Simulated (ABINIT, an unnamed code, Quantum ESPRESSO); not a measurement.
# Li3In (P1, 4 atoms in the cell) computed with different codes at matched settings

Self-consistent single point.

```
Li3In
1.0
    0.00000     3.29347     3.29347
    3.29347     0.00000     3.29347
    3.29347     3.29347     0.00000
Li In
3 1
Direct
  0.24302   0.25498   0.25146
  0.75561   0.74692   0.74587
  0.50309   0.49569   0.50352
  0.99827   0.00241   0.99915
```

Shared settings, as the unnamed code writes them: kpoints.mp_grid.grid = 2 2 2; scf.occupations.method = gaussian; scf.occupations.width = 0.136 eV. Potentials and cutoffs stand in the table.

| code | model | pressure (GPa) | largest force (eV/Å) | cutoff |
|---|---|---|---|---|
| ABINIT | PBEsol, norm-conserving pseudopotentials (PseudoDojo nc-sr-04 PBEsol standard) | -0.61 | 0.048 | 37 Ha |
| Quantum ESPRESSO | PBEsol, GBRV 1.5 ultrasoft (PBESOL) pseudopotentials | -1.06 | 0.049 | 40 Ry |
| unnamed code | PBEsol, PAW files made with PBE | -0.65 | 0.049 | 420 eV |

Size of the force on each atom (eV/Å): Sizes of forces hide their directions.

```tsv
code	Li1	Li2	Li3	In4
ABINIT	0.048	0.048	0.030	0.019
Quantum ESPRESSO	0.048	0.049	0.031	0.019
unnamed code	0.048	0.049	0.030	0.019
```

The spread over the programs that give each value: pressure within 0.45 GPa; largest force within 0.001 eV/Å.

The unnamed code's pressure is given at a fixed set of plane waves, as the other plane-wave codes print theirs.

On the base mesh (6 6 6) the same programs gave: the unnamed code pressure -0.09 GPa; Quantum ESPRESSO pressure -0.48 GPa; ABINIT pressure -0.07 GPa.

The values differ from the base mesh's, so the mesh still matters here: the table compares the programs at equal settings.

The starting cell comes from a database of computed structures (which also holds hypothetical and non-ambient phases and stackings), without a prior relaxation at this level. Its atoms were displaced at random from the sites of space group no. 225.

Keys are those of the unnamed code.
